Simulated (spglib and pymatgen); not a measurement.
**Yb2V2O7 in Fd-3m**

Space group Fd-3m, origin choice 1 (No. 227); a = 10.025 Å, b = 10.025 Å, c = 10.025 Å, α = 90.00°, β = 90.00°, γ = 90.00°

```
atom  site  symmetry       x       y       z
----  ----  --------  ------  ------  ------
Yb     16c      .-3m  0.1250  0.1250  0.1250
V      16d      .-3m  0.6250  0.6250  0.6250
O       8a      -43m  0.0000  0.0000  0.0000
O      48f      2.mm  0.0000  0.0000  0.3091
```

Problem. How many optical modes are there at Γ, of which symmetry, and which show in IR and Raman spectra?

Solution. Point group m-3m, 22 atoms in the primitive cell, 66 modes. Γ = A1g + Eg + 2T1g + 4T2g + 3A2u + 3Eu + 8T1u + 4T2u. Acoustic: T1u. IR active: 7T1u. Raman active: A1g + Eg + 4T2g. Silent: 2T1g + 3A2u + 3Eu + 4T2u. (Labels as in phonopy's character tables, standard setting.)

Problem. Can this crystal be polar, piezoelectric or chiral, and how many independent tensor components has it?

Solution. 
- Point group: m-3m
- Centre of inversion: yes
- Chiral (Sohncke) group: no
- Spontaneous polarisation: forbidden
- Dielectric tensor: 1 independent; non-zero ε11, ε22, ε33
- Piezoelectric tensor: all zero
- Elastic tensor: 3 independent; non-zero C11, C12, C13, C22, C23, C33, C44, C55, C66

(Cartesian frame: a along x, b in the xy plane; Voigt indices.)

Coordinates from mp-18797 of the Materials Project (computed, not measured). By spglib and pymatgen, symprec 0.01 Å.
